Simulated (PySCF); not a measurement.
Gas-phase reaction: 2 CuH + C₅H₈ (cyclic) = Cu₂ + 5 CH₂

Computed with PySCF and rigid-rotor harmonic-oscillator thermochemistry at 1 bar. † marks an energy on the PBE0/def2-TZVP geometry and frequencies; other levels use their own. 6-31G* has spherical d functions here. Open shells (unrestricted): CH₂ (multiplicity 3); the rest are closed-shell singlets. B3LYP is the form with VWN-RPA correlation. Cu: all electrons, no relativistic terms. The harmonic model lacks anharmonicity and excited electronic states, which grow with temperature; levels with a mode under 35 cm⁻¹ are left out.

```json
[
 {"level": "B3LYP/def2-TZVP†", "ΔE electronic, kJ": "1812", "ΔH°(298 K), kJ": "1739", "ΔS°(298 K), J/K": "536", "ΔG°(1000 K), kJ": "1186"},
 {"level": "BLYP/def2-TZVP†", "ΔE electronic, kJ": "1818", "ΔH°(298 K), kJ": "1745", "ΔS°(298 K), J/K": "536", "ΔG°(1000 K), kJ": "1192"},
 {"level": "HF/6-31G*", "ΔE electronic, kJ": "1173", "ΔH°(298 K), kJ": "1094", "ΔS°(298 K), J/K": "537", "ΔG°(1000 K), kJ": "538"},
 {"level": "PBE/def2-SVP", "ΔE electronic, kJ": "1932", "ΔH°(298 K), kJ": "1863", "ΔS°(298 K), J/K": "536", "ΔG°(1000 K), kJ": "1312"},
 {"level": "PBE0/def2-SVP†", "ΔE electronic, kJ": "1868", "ΔH°(298 K), kJ": "1795", "ΔS°(298 K), J/K": "536", "ΔG°(1000 K), kJ": "1242"},
 {"level": "PBE0/def2-TZVP", "ΔE electronic, kJ": "1838", "ΔH°(298 K), kJ": "1766", "ΔS°(298 K), J/K": "536", "ΔG°(1000 K), kJ": "1212"},
 {"level": "r2SCAN/def2-TZVP†", "ΔE electronic, kJ": "1765", "ΔH°(298 K), kJ": "1692", "ΔS°(298 K), J/K": "536", "ΔG°(1000 K), kJ": "1139"},
 {"level": "ωB97X-V/def2-TZVP†", "ΔE electronic, kJ": "1939", "ΔH°(298 K), kJ": "1867", "ΔS°(298 K), J/K": "536", "ΔG°(1000 K), kJ": "1313"}
]
```
ΔH° is lowest at HF/6-31G* and highest at ωB97X-V/def2-TZVP†. No reference value is set beside these.
